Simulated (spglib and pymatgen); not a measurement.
Space group Cmcm (No. 63); a = 3.943 Å, b = 13.928 Å, c = 16.496 Å, α = β = γ = 90.00°

| atom | site | symmetry | x | y | z |
|---|---|---|---|---|---|
| Rb | 4c | m2m | 0.0000 | 0.4344 | 0.2500 |
| Ho | 8f | m.. | 0.0000 | 0.6920 | 0.0927 |
| Cu | 8f | m.. | 0.0000 | 0.0841 | 0.5363 |
| Cu | 4c | m2m | 0.0000 | 0.1551 | 0.2500 |
| S | 8f | m.. | 0.0000 | 0.3323 | 0.0695 |
| S | 4c | m2m | 0.0000 | 0.7378 | 0.2500 |
| S | 8f | m.. | 0.0000 | 0.0614 | 0.1131 |

Problem. Do the factor-group analysis of the Γ-point phonons.

Solution. Point group mmm, 22 atoms in the primitive cell, 66 modes. Γ = 11Ag + 7B1g + 4B2g + 11B3g + 4Au + 11B1u + 11B2u + 7B3u. Acoustic: B1u + B2u + B3u. IR active: 10B1u + 10B2u + 6B3u. Raman active: 11Ag + 7B1g + 4B2g + 11B3g. Silent: 4Au. (Labels as in phonopy's character tables, standard setting.)

Problem. Which tensor components does the point group allow?

Solution. Point group: mmm
Centre of inversion: yes
Chiral (Sohncke) group: no
Spontaneous polarisation: forbidden
Dielectric tensor: 3 independent; non-zero ε11, ε22, ε33
Piezoelectric tensor: all zero
Elastic tensor: 9 independent; non-zero C11, C12, C13, C22, C23, C33, C44, C55, C66

(Cartesian frame: a along x, b in the xy plane; Voigt indices.)

Coordinates from mp-17929 of the Materials Project (computed, not measured). Worked out with spglib and pymatgen to 0.01 Å.
